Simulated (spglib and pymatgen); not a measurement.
An unreduced description of a crystal follows.

```
K2P3
1.0
    8.07155     1.46848     2.32537
   -3.88746    -1.24021     4.86963
    7.24943    -5.55386    12.66167
K P
4 6
Direct
  0.32567   0.03765   0.73095
  0.78003   0.51483   0.75377
  0.78003   0.01483   0.25377
  0.23439   0.49201   0.27659
  0.78003   0.91633   0.85227
  0.21233   0.48868   0.71222
  0.21233   0.33788   0.86302
  0.34773   0.04098   0.29532
  0.34773   0.19178   0.14452
  0.78003   0.61333   0.15527
```

**Question.** Reduce this cell to its standard setting and name the space group.

**Answer.** Orthorhombic, point group mmm, Pearson symbol oF40; the primitive cell holds 10 atoms. Sites, in one of the equivalent choices of origin:

Space group Fmmm (No. 69); a = 8.5996 Å, b = 9.3542 Å, c = 14.2602 Å, α = 90.00°, β = 90.00°, γ = 90.00°

```
atom  site  symmetry       x       y       z
----  ----  --------  ------  ------  ------
K       8f       222  0.2500  0.2500  0.2500
K       8h       m2m  0.0000  0.2728  0.0000
P      16n       .m.  0.2162  0.0000  0.0754
P       8i       mm2  0.0000  0.0000  0.1515
```

Coordinates from mp-8262 of the Materials Project (computed, not measured). (spglib and pymatgen; tolerance 0.01 Å.)
